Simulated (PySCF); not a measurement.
Gas-phase reaction: 2 BaOH → Ba + Ba(OH)2

Computed with PySCF and rigid-rotor harmonic-oscillator thermochemistry at 1 bar. The comparison is the NASA 1993 polynomial table, which mixes measured and estimated data. † marks an energy on the PBE0/def2-TZVP geometry and frequencies. MP2 and CCSD(T) freeze the core. Open shells (unrestricted): BaOH (multiplicity 2); the rest are closed-shell singlets. Ba: scalar-relativistic def2 core potential, no spin-orbit coupling. MP2 isn't extrapolated to the basis-set limit. CCSD(T) isn't extrapolated to the basis-set limit. The table's entry may be an old estimate for BaOH, Ba(OH)2 (not checked at source).

CCSD(T)/def2-TZVPP† gives ΔH°(298 K) = -3.2 kJ.

Question: What does MP2/def2-SVP† give, and where does the table lie?

Answer: MP2/def2-SVP†: -7.7 kJ. Table: 5.4 kJ.
